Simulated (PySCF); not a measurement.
Gas-phase reaction: B(OH)3 ⇌ B + 3 OH

Method: PySCF energies plus ideal-gas RRHO corrections (1 bar). † marks an energy on the PBE0/def2-TZVP geometry and frequencies; other levels use their own. MP2 and CCSD(T) freeze the core. 6-31G* has spherical d functions here. Open shells (unrestricted): B (multiplicity 2), OH (multiplicity 2); the rest are closed-shell singlets. Spin-orbit splitting is ignored; it lowers the true energy and changes the entropy of B, OH. B3LYP is the form with VWN-RPA correlation. MP2 isn't extrapolated to the basis-set limit. CCSD(T) isn't extrapolated to the basis-set limit.

```
level               ΔH°(298 K), kJ
------------------  --------------
B3LYP/def2-TZVP†              1649
BLYP/def2-TZVP†                [?]
CCSD(T)/def2-SVP†              [?]
HF/6-31G*                     1300
MP2/def2-SVP†                 1753
MP2/def2-TZVPP†               1752
PBE/def2-SVP                  1783
PBE0/def2-SVP†                1736
PBE0/def2-TZVP                 [?]
LDA/def2-TZVP†                 [?]
ωB97M-V/def2-TZVP†            1694
```

Task: What belongs in the gaps?

Result: 
- BLYP/def2-TZVP†, ΔH°(298 K), kJ: 1644
- CCSD(T)/def2-SVP†, ΔH°(298 K), kJ: 1650
- PBE0/def2-TZVP, ΔH°(298 K), kJ: 1679
- LDA/def2-TZVP†, ΔH°(298 K), kJ: 1981
